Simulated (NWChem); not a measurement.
A series in which one site is exchanged, each optimised at PBE0/def2-SVP with NWChem, gas phase unless a solvent is named. 

A: [CH3][Sc]([Cl])[Cl] (CH3Cl2Sc; site = Sc)
B: [Cl][Ga]([Cl])[CH3] (CH₃Cl₂Ga; site = Ga)
C: [CH3][Al]([Cl])[Cl] (CH$_{3}$AlCl$_{2}$; site = Al)
D: CB(Cl)Cl (CH3BCl2; site = B)

Q: Rank them by lowest singlet excitation, PBE0/def2-SVPD, TDA (eV), lowest first.

A: A (3.31), D (6.00), B (6.18), C (6.55)
